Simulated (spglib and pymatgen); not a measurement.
An unreduced description of a crystal follows.

```yaml
crystal:
  lattice:
    - [0.00000, 6.47080, -11.48955]
    - [8.51285, 0.00000, 11.48955]
    - [8.51285, 0.00000, 0.00000]
  atoms:
    - { symbol: Cs, position: [0.28849, 0.23005, 0.30079] }
    - { symbol: Cs, position: [0.78849, 0.13769, 0.41045] }
    - { symbol: Cs, position: [0.28849, 0.84926, 0.85323] }
    - { symbol: Cs, position: [0.78849, 0.84926, 0.02723] }
    - { symbol: Cs, position: [0.28849, 0.13769, 0.89315] }
    - { symbol: Cs, position: [0.28849, 0.51848, 0.68401] }
    - { symbol: Cs, position: [0.78849, 0.23005, 0.81809] }
    - { symbol: Cs, position: [0.78849, 0.51848, 0.85801] }
    - { symbol: O, position: [0.28849, 0.36819, 0.47114] }
    - { symbol: O, position: [0.78849, 0.36819, 0.37146] }
    - { symbol: O, position: [0.56456, 0.35920, 0.38107] }
    - { symbol: O, position: [0.78849, 0.51427, 0.50899] }
    - { symbol: O, position: [0.28849, 0.85347, 0.20225] }
    - { symbol: O, position: [0.78849, 0.85347, 0.66979] }
    - { symbol: O, position: [0.28849, 0.99955, 0.33978] }
    - { symbol: O, position: [0.28849, 0.51427, 0.04145] }
    - { symbol: O, position: [0.01242, 0.80706, 0.93321] }
    - { symbol: O, position: [0.51242, 0.80706, 0.03165] }
    - { symbol: O, position: [0.06456, 0.35920, 0.47951] }
    - { symbol: O, position: [0.51242, 0.00854, 0.33017] }
    - { symbol: O, position: [0.78849, 0.99955, 0.24010] }
    - { symbol: O, position: [0.01242, 0.00854, 0.23173] }
    - { symbol: O, position: [0.56456, 0.56068, 0.67959] }
    - { symbol: O, position: [0.06456, 0.56068, 0.77803] }
    - { symbol: Ru, position: [0.78849, 0.51300, 0.30269] }
    - { symbol: Ru, position: [0.28849, 0.85474, 0.40855] }
    - { symbol: Ru, position: [0.78849, 0.85474, 0.46095] }
    - { symbol: Ru, position: [0.28849, 0.51300, 0.25029] }
```

Q: Reduce this cell to its standard setting and name the space group.

A: Orthorhombic, point group mmm, Pearson symbol oP28; the primitive cell holds 28 atoms. Sites, in one of the equivalent choices of origin:

Space group Pnma (No. 62); a = 8.5129 Å, b = 6.4708 Å, c = 11.4895 Å, α = 90.00°, β = 90.00°, γ = 90.00°

| atom | site | symmetry | x | y | z |
|---|---|---|---|---|---|
| Cs | 4c | .m. | 0.1630 | 0.2500 | 0.0846 |
| Cs | 4c | .m. | 0.0087 | 0.7500 | 0.2962 |
| Ru | 4c | .m. | 0.2238 | 0.2500 | 0.4209 |
| O | 8d | 1 | 0.2992 | 0.0261 | 0.3507 |
| O | 4c | .m. | 0.0162 | 0.2500 | 0.4196 |
| O | 4c | .m. | 0.2002 | 0.7500 | 0.0657 |

Coordinates from mp-17546 of the Materials Project (computed, not measured). Analysis: spglib and pymatgen, 0.01 Å.
